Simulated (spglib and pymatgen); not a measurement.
# YNi$_{5}$Ge$_{3}$ in Pnma

Space group Pnma (No. 62); a = 18.9428 Å, b = 3.8278 Å, c = 6.7875 Å, α = β = γ = 90.00°

| atom | site | symmetry | x | y | z |
|---|---|---|---|---|---|
| Y | 4c | .m. | 0.1448 | 0.7500 | 0.3786 |
| Ni | 4c | .m. | 0.3878 | 0.2500 | 0.3556 |
| Ni | 4c | .m. | 0.0133 | 0.7500 | 0.1159 |
| Ni | 4c | .m. | 0.0046 | 0.2500 | 0.3649 |
| Ni | 4c | .m. | 0.1999 | 0.2500 | 0.6888 |
| Ni | 4c | .m. | 0.2078 | 0.2500 | 0.0733 |
| Ge | 4c | .m. | 0.0864 | 0.2500 | 0.0897 |
| Ge | 4c | .m. | 0.2636 | 0.2500 | 0.3820 |
| Ge | 4c | .m. | 0.0748 | 0.2500 | 0.6489 |

Q: Expand the sites to the full conventional cell.

A: 36 atoms, in fractional coordinates:

| atom | x | y | z |
|---|---|---|---|
| Y | 0.1448 | 0.7500 | 0.3786 |
| Y | 0.3552 | 0.2500 | 0.8786 |
| Y | 0.6448 | 0.7500 | 0.1214 |
| Y | 0.8552 | 0.2500 | 0.6214 |
| Ni | 0.1122 | 0.7500 | 0.8556 |
| Ni | 0.3878 | 0.2500 | 0.3556 |
| Ni | 0.6122 | 0.7500 | 0.6444 |
| Ni | 0.8878 | 0.2500 | 0.1444 |
| Ni | 0.0133 | 0.7500 | 0.1159 |
| Ni | 0.4867 | 0.2500 | 0.6159 |
| Ni | 0.5133 | 0.7500 | 0.3841 |
| Ni | 0.9867 | 0.2500 | 0.8841 |
| Ni | 0.0046 | 0.2500 | 0.3649 |
| Ni | 0.4954 | 0.7500 | 0.8649 |
| Ni | 0.5046 | 0.2500 | 0.1351 |
| Ni | 0.9954 | 0.7500 | 0.6351 |
| Ni | 0.1999 | 0.2500 | 0.6888 |
| Ni | 0.3001 | 0.7500 | 0.1888 |
| Ni | 0.6999 | 0.2500 | 0.8112 |
| Ni | 0.8001 | 0.7500 | 0.3112 |
| Ni | 0.2078 | 0.2500 | 0.0733 |
| Ni | 0.2922 | 0.7500 | 0.5733 |
| Ni | 0.7078 | 0.2500 | 0.4267 |
| Ni | 0.7922 | 0.7500 | 0.9267 |
| Ge | 0.0864 | 0.2500 | 0.0897 |
| Ge | 0.4136 | 0.7500 | 0.5897 |
| Ge | 0.5864 | 0.2500 | 0.4103 |
| Ge | 0.9136 | 0.7500 | 0.9103 |
| Ge | 0.2364 | 0.7500 | 0.8820 |
| Ge | 0.2636 | 0.2500 | 0.3820 |
| Ge | 0.7364 | 0.7500 | 0.6180 |
| Ge | 0.7636 | 0.2500 | 0.1180 |
| Ge | 0.0748 | 0.2500 | 0.6489 |
| Ge | 0.4252 | 0.7500 | 0.1489 |
| Ge | 0.5748 | 0.2500 | 0.8511 |
| Ge | 0.9252 | 0.7500 | 0.3511 |

Coordinates from mp-21806 of the Materials Project (computed, not measured). (spglib and pymatgen; tolerance 0.01 Å.)
